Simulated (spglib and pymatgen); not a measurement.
```cif
data_Ni34Yb4
_chemical_formula_sum 'Yb4 Ni34'
_space_group_name_H-M_alt 'P63/mmc'
_space_group_IT_number 194
_space_group_name_Hall '-P 6c 2c'
_cell_length_a 8.21842
_cell_length_b 8.21842
_cell_length_c 7.96488
_cell_angle_alpha 90.000
_cell_angle_beta 90.000
_cell_angle_gamma 120.000
loop_
_atom_site_label
_atom_site_type_symbol
_atom_site_symmetry_multiplicity
_atom_site_Wyckoff_symbol
_atom_site_fract_x
_atom_site_fract_y
_atom_site_fract_z
_atom_site_occupancy
Yb1 Yb 2 b 0.00000 0.00000 0.25000 1
Yb2 Yb 2 d 0.66667 0.33333 0.25000 1
Ni1 Ni 4 f 0.33333 0.66667 0.10174 1
Ni2 Ni 6 g 0.50000 0.50000 0.50000 1
Ni3 Ni 12 j 0.04193 0.36864 0.25000 1
Ni4 Ni 12 k 0.33153 0.16576 0.02038 1
```

Problem. Decompose the zone-centre vibrations into irreducible representations and say which are IR or Raman active.

Solution. Point group 6/mmm, 38 atoms in the primitive cell, 114 modes. Γ = 5A1g + 3A2g + 6B1g + 2B2g + 6E1g + 10E2g + 3A1u + 8A2u + 4B1u + 7B2u + 13E1u + 9E2u. Acoustic: A2u + E1u. IR active: 7A2u + 12E1u. Raman active: 5A1g + 6E1g + 10E2g. Silent: 3A2g + 6B1g + 2B2g + 3A1u + 4B1u + 7B2u + 9E2u. (Labels as in phonopy's character tables, standard setting.)

The structure is the DFT-relaxed one (GGA, GGA+U or r2SCAN) of Materials Project entry mp-1199108. By spglib and pymatgen, symprec 0.01 Å.
